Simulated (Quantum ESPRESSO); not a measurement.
Input and output of a zone-centre phonon calculation for LiH (Fm-3m, 2 atoms in the cell) (Quantum ESPRESSO).

Method of the run: PBE, SSSP 1.1.2 efficiency (PBE) pseudopotentials (plane waves; Quantum ESPRESSO 7.5).

```xyz
2
Lattice="-2.0502 0.0000 2.0502 0.0000 2.0502 2.0502 -2.0502 2.0502 0.0000" Properties=species:S:1:pos:R:3 pbc="T T T"
Li     0.0000     0.0000     0.0000
H     -2.0502     2.0502     2.0502
```

Reference input (self-consistent single point, DFT, PBE, plane waves, SSSP 1.1.2 efficiency (PBE) pseudopotentials): ecutwfc = 55 Ry; ecutrho = 440 Ry; occupations = smearing; smearing = fermi-dirac; degauss = 0.0036749 Ry; potentials = {Li: li_pbe_v1.4.uspp.F.UPF, H: H.pbe-rrkjus_psl.1.0.0.UPF}; K_POINTS = automatic 10 10 10 0 0 0; conv_thr = 1e-09 Ry. This run's input differs from it in these lines:

```diff
@@ -13,7 +13,6 @@
  ntyp = 2,
- ecutwfc = 55,
- ecutrho = 440,
- occupations = 'smearing',
- smearing = 'fermi-dirac',
- degauss = 0.0036749,
+ ecutwfc = 66,
+ ecutrho = 528,
+ occupations = 'fixed',
+ nbnd = 10,
 /
```

Step 2 (ph.x):

```fortran
phonons at the zone centre
&inputph
 prefix = 'lih',
 outdir = './work',
 tr2_ph = 1.0d-14,
 fildyn = 'dyn.G',
 epsil = .true.,
/
0.0 0.0 0.0
```

Step 3 (dynmat.x):

```fortran
&input
 fildyn = 'dyn.G',
 asr = 'simple',
/
```

Log, with long lists cut:

Output of step 1:

```
     Self-consistent Calculation

     iteration #  1     ecut=    66.00 Ry     beta= 0.70

     total energy              =     -15.68448319 Ry
     estimated scf accuracy    <       0.15182163 Ry

     iteration #  2     ecut=    66.00 Ry     beta= 0.70

     total energy              =     -15.69884678 Ry
     estimated scf accuracy    <       0.00363811 Ry

     iteration #  3     ecut=    66.00 Ry     beta= 0.70

     total energy              =     -15.69923052 Ry
     estimated scf accuracy    <       0.00013212 Ry

     iteration #  4     ecut=    66.00 Ry     beta= 0.70

     total energy              =     -15.69926917 Ry
     estimated scf accuracy    <       0.00000120 Ry

     iteration #  5     ecut=    66.00 Ry     beta= 0.70

     total energy              =     -15.69927050 Ry
     estimated scf accuracy    <          1.6E-09 Ry

     iteration #  6     ecut=    66.00 Ry     beta= 0.70
     End of self-consistent calculation

     highest occupied, lowest unoccupied level (ev):     0.2881    3.3190

!    total energy              =     -15.69927050 Ry
     estimated scf accuracy    <          1.3E-10 Ry

     convergence has been achieved in   6 iterations

     Forces acting on atoms (cartesian axes, Ry/au):

     atom    1 type  1   force =     0.00000000    0.00000000   -0.00000000
     atom    2 type  2   force =     0.00000000    0.00000000    0.00000000

     Total force =     0.000000     Total SCF correction =     0.000000

          total   stress  (Ry/bohr**3)                   (kbar)     P=      -22.34
  -0.00015187   0.00000000   0.00000000          -22.34        0.00        0.00
   0.00000000  -0.00015187  -0.00000000            0.00      -22.34       -0.00
   0.00000000  -0.00000000  -0.00015187            0.00       -0.00      -22.34

   JOB DONE.
```

Output of step 2:

```
     Reading xml data from directory:

     ./work/lih.save/

     G-vector sticks info
     --------------------
     sticks:   dense  smooth     PW     G-vecs:    dense   smooth      PW
     Sum        1099     547    169                23829     8393    1471

     Reading collected, re-writing distributed wavefunctions in ./work/

     Number and degeneracy of irreps per q-point
       N         xq(1)         xq(2)         xq(3)   N irreps
       1   0.000000000   0.000000000   0.000000000       2
        3   3

     Calculation of q =    0.0000000   0.0000000   0.0000000

     phonons at the zone centre

     bravais-lattice index     =            2
     lattice parameter (alat)  =       7.7486  a.u.
     unit-cell volume          =     116.3095 (a.u.)^3
   [... lines left out ...]
     Pseudo is Ultrasoft, Zval =  1.0
     Using radial grid of  929 points,  2 beta functions with:
     Q(r) pseudized with 0 coefficients

     Mode symmetry, O_h (m-3m)  point group:

     Electric field:
     Dielectric constant
     Born effective charges as d Force / d E

     Atomic displacements:
     There are    2 irreducible representations

     Representation     1      3 modes -  To be done

     Representation     2      3 modes -  To be done

     Alpha used in Ewald sum =   2.8000
     Electric Fields Calculation

      iter #   1   av.it.:   5.2
      thresh= 1.000E-02 alpha_mix =  0.700 |ddv_scf|^2 =  1.616E-08

      iter #   2   av.it.:   9.1
      thresh= 1.271E-05 alpha_mix =  0.700 |ddv_scf|^2 =  1.580E-09

   [... 2 blocks of this kind left out ...]

      iter #   5   av.it.:   9.4
      thresh= 1.163E-08 alpha_mix =  0.700 |ddv_scf|^2 =  2.260E-16

     End of electric fields calculation
          Dielectric constant in cartesian axis

          (       4.281875083      -0.000000000       0.000000000 )
          (      -0.000000000       4.281875083      -0.000000000 )
          (       0.000000000      -0.000000000       4.281875083 )

          Effective charges (d Force / dE) in cartesian axis without acoustic sum rule applied (asr)

           atom    1  Li    Mean Z*:        1.02953
      Ex  (        1.02953        0.00000       -0.00000 )
      Ey  (        0.00000        1.02953        0.00000 )
      Ez  (       -0.00000        0.00000        1.02953 )
           atom    2  H     Mean Z*:       -1.02974
      Ex  (       -1.02974        0.00000       -0.00000 )
      Ey  (       -0.00000       -1.02974        0.00000 )
      Ez  (       -0.00000        0.00000       -1.02974 )

          Effective charges Sum: Mean:       -0.00021
   [... lines left out ...]
     freq (    3) =       1.431916 [THz] =      47.763587 [cm-1]
     freq (    4) =      15.390577 [THz] =     513.374377 [cm-1]
     freq (    5) =      15.390577 [THz] =     513.374377 [cm-1]
     freq (    6) =      15.390577 [THz] =     513.374377 [cm-1]
 **************************************************************************

     Mode symmetry, O_h (m-3m)  point group:

     freq (   1-   3) =         47.8  [cm-1]   --> T_1u G_15  G_4- I
     freq (   4-   6) =        513.4  [cm-1]   --> T_1u G_15  G_4- I
   JOB DONE.
```

Output of step 3:

```
     diagonalizing the dynamical matrix ...

 q =      0.00000000     0.00000000     0.00000000
 **************************************************************************
     freq (    1) =      -0.000000 [THz] =      -0.000007 [cm-1]
 (  0.149242   0.000000    -0.315397   0.000000     0.615022   0.000000   )
 (  0.149242   0.000000    -0.315397   0.000000     0.615022   0.000000   )
     freq (    2) =      -0.000000 [THz] =      -0.000004 [cm-1]
 (  0.323670   0.000000    -0.524051   0.000000    -0.347287   0.000000   )
 (  0.323670   0.000000    -0.524051   0.000000    -0.347287   0.000000   )
     freq (    3) =      -0.000000 [THz] =      -0.000001 [cm-1]
 (  0.610708   0.000000     0.354818   0.000000     0.033763   0.000000   )
 (  0.610708   0.000000     0.354818   0.000000     0.033763   0.000000   )
     freq (    4) =      15.223334 [THz] =     507.795761 [cm-1]
 ( -0.125868   0.000000     0.069408   0.000000     0.000000   0.000000   )
 (  0.866593   0.000000    -0.477867   0.000000     0.000000   0.000000   )
     freq
     Polarizability (A^3 units)
     multiply by 0.477564 for Clausius-Mossotti correction
         4.501226   -0.000000    0.000000
        -0.000000    4.501226   -0.000000
         0.000000   -0.000000    4.501226

     IR activities are in (D/A)^2/amu units

# mode   [cm-1]    [THz]      IR
    1     -0.00   -0.0000    0.0000
    2     -0.00   -0.0000    0.0000
    3     -0.00   -0.0000    0.0000
    4    507.80   15.2233   27.7891
    5    507.80   15.2233   27.7891
    6    507.80   15.2233   27.7891

   JOB DONE.
```

The run converged in 6 iterations. 

Summary of the result:
```
Item                                                                                                       Value
----------------------------------------------------------------------------------------  ----------------------
Free energy E − TS                                                                                  -213.5995 eV
Top of the valence band (on the code's own zero)                                                         0.29 eV
Gap on the k-point mesh                                                                                  3.03 eV
Pressure                                                                                               -2.23 GPa
Zone-centre frequencies (cm⁻¹; negative means imaginary)                                  0, 0, 0, 508, 508, 508
ε∞ at this k-point mesh, which may be far from converged in small-gap cells (xx, yy, zz)        4.28, 4.28, 4.28
Born charges at this mesh (mean of the diagonal, e)                                             Li 1.03, H -1.03
```

The starting cell has typed, rounded lattice constants, without a prior relaxation at this level. Its lattice was rescaled by up to half a per cent. The frequencies listed for the zone centre hold no LO-TO term.
